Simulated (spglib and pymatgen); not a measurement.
# Er$_{5}$P$_{12}$Ru$_{19}$ structure problem

A powder of Er₅P₁₂Ru₁₉ is hexagonal.

Simulated powder pattern, Cu Kα, λ = 1.54184 Å (kinematic, ideal powder, no thermal factors, no anomalous dispersion; the 18 strongest lines at most, above 1 %, up to 2θ = 90°):

```tsv
2θ (°)	I/Imax (%)
26.63	5.8
28.54	17
31.42	5.9
33.58	5.7
36.61	100
37.57	25
38.06	13
41.68	6.3
45.81	23
46.68	8.0
50.55	15
54.86	5.5
56.66	5.5
61.03	6.5
69.69	8.0
70.58	11
75.77	6.5
78.65	10
```

What lattice and cell parameters give these lines?

Centring P, a = 12.5101 Å, b = 12.5101 Å, c = 3.9616 Å, α = 90.00°, β = 90.00°, γ = 120.00°. Lines: 26.63° (1 1 -2 1), 28.54° (2 2 -4 0), 31.42° (2 1 -3 1), 33.58° (3 0 -3 1), 36.61° (2 2 -4 1), 37.57° (3 1 -4 1), 38.06° (4 1 -5 0), 41.68° (5 0 -5 0), 45.81° (0002), 46.68° (5 1 -6 0), 50.55° (6 0 -6 0), 54.86° (2 2 -4 2), 56.66° (4 3 -7 1), 61.03° (4 1 -5 2), 69.69° (7 1 -8 1), 70.58° (6 0 -6 2), 75.77° (7 2 -9 1), 78.65° (2 2 -4 3). The structure behind the pattern has space group P-62m (No. 189); the lines alone need not fix it.

Coordinates from mp-1200410 of the Materials Project (computed, not measured). By spglib and pymatgen, symprec 0.01 Å.
